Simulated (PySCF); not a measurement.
Si(F)2(Br)(Me) (CH₃BrF₂Si), SMILES C[Si](F)(F)Br. Atoms are numbered in the order given.

```xyz
8

C     -1.5803    -1.6151     0.0000
Si     0.0689    -0.8044     0.0000
F      0.9274    -1.2500     1.2896
F      0.9274    -1.2500    -1.2896
Br    -0.0686     1.3947     0.0000
H     -2.1557    -1.3255     0.8922
H     -2.1557    -1.3255    -0.8922
H     -1.4627    -2.7105     0.0000
```

The structure is a stationary point at r2SCAN-D4/def2-SVP.

These are CAM-B3LYP/def2-TZVP run with PySCF values and carry that method's errors.

ESP charges are fitted to the potential on shells at 1.4 to 2.0 van der Waals radii. Atomic charges (e):

```json
[
 {"atom": "C1", "IAO": "?", "meta-Löwdin": "-0.63", "ESP fit": "-0.72"},
 {"atom": "Si2", "IAO": "1.56", "meta-Löwdin": "1.43", "ESP fit": "0.72"},
 {"atom": "F3", "IAO": "?", "meta-Löwdin": "-0.49", "ESP fit": "-0.25"},
 {"atom": "F4", "IAO": "?", "meta-Löwdin": "-0.49", "ESP fit": "-0.25"},
 {"atom": "Br5", "IAO": "-0.26", "meta-Löwdin": "-0.25", "ESP fit": "-0.14"},
 {"atom": "H6", "IAO": "?", "meta-Löwdin": "0.15", "ESP fit": "0.20"},
 {"atom": "H7", "IAO": "?", "meta-Löwdin": "0.15", "ESP fit": "0.20"},
 {"atom": "H8", "IAO": "?", "meta-Löwdin": "0.15", "ESP fit": "0.24"}
]
```

Q: What belongs in the gaps? (Estimate from the structure and the level; the computed values follow.)

A: 
- C1, IAO: -0.77
- F3, IAO: -0.53
- F4, IAO: -0.53
- H6, IAO: 0.18
- H7, IAO: 0.18
- H8, IAO: 0.17

Q: Give the Mayer and Wiberg (Löwdin basis) orders of the bonds. (An estimate is asked for; the answer gives what the named calculation found.)

A: 
```
bond     Mayer  Wiberg
-------  -----  ------
C1–Si2    1.04    1.23
Si2–F3    1.11    1.70
Si2–F4    1.11    1.70
Si2–Br5   1.20    1.77
C1–H6     0.94    0.89
C1–H7     0.94    0.89
C1–H8     0.94    0.89
```
